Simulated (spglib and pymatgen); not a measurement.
This cell was written in a non-standard basis with a shifted origin.

```xyz
40
Lattice="-0.3386 0.0000 14.5586 13.8308 0.0000 0.0000 6.9154 2.6428 0.0000" Properties=species:S:1:pos:R:3 pbc="T T T"
Ba    12.1745     1.4531    10.8635
Ba     3.7185     1.4531     7.1685
Ba     3.5492     0.6899    14.4478
Ba    12.3437     0.6899     3.5842
Cu    16.4718     1.1704    10.8009
Cu     8.0311     1.0715     5.3763
Cu    13.0827     0.9727    14.5104
Cu     7.8618     1.0715    12.6556
Cu    13.2520     1.1704     7.2311
Cu     2.8103     0.9727     3.5216
F     14.8917     1.5647     3.0353
F      9.5361     0.0631     9.5925
F      6.3569     0.0631     8.4395
F     11.4604     1.5340     6.7783
F      6.5262     2.0800     1.1602
F     11.2911     0.6091    14.0576
F     13.8366     2.1889     5.6442
F     14.7224     0.5784    10.3146
F     15.1706     1.5647     0.4381
F      4.4326     1.5340    11.2536
F      6.2323     2.2454     6.0067
F      6.7519     2.5969    12.9235
F      8.5256     1.3707    14.4449
F     16.7453     2.5404     4.7460
F      7.3674     1.3707     3.5871
F      4.6019     0.6091     3.9743
F      9.6607     2.2454    12.0252
F      9.7053     2.0800     2.3132
F     17.2855     2.1466     2.0963
F     15.0013     0.5784     7.7174
F     10.2008     2.6392     9.3756
F     19.5229     2.6392     8.6564
F      8.6949     0.7724     7.1656
F      7.1981     0.7724    10.8664
F      9.1410     2.5969     5.1085
F     15.8871     2.1889    12.3878
F     12.7768     2.1466     1.3771
F     12.9784     2.5404    13.2860
Zn     8.1158     0.6661     1.7367
Zn     7.9465     1.4769     9.0160
```

Question: Reduce this cell to its standard setting and name the space group.

Answer: Monoclinic, point group 2/m, Pearson symbol mS80; the primitive cell holds 40 atoms. Sites, in one of the equivalent choices of origin:

Space group C2/c (No. 15); a = 13.8308 Å, b = 5.2855 Å, c = 14.5625 Å, α = γ = 90.00°, β = 91.33°

```csv
atom,site,symmetry,x,y,z
Ba,8f,1,0.1912,0.0722,0.1231
Zn,4e,2,0.0000,0.5767,0.2500
Cu,8f,1,0.1194,0.0187,0.3726
Cu,4b,-1,0.0000,0.5000,0.0000
F,8f,1,0.0079,0.0933,0.6608
F,8f,1,0.3710,0.2221,0.0433
F,8f,1,0.2497,0.0875,0.4037
F,8f,1,0.0510,0.4434,0.1229
F,8f,1,0.3364,0.2966,0.2253
F,8f,1,0.1159,0.3092,0.2896
F,8f,1,0.0798,0.2114,0.4816
```

Coordinates from mp-1045620 of the Materials Project (computed, not measured). Analysis: spglib and pymatgen, 0.01 Å.
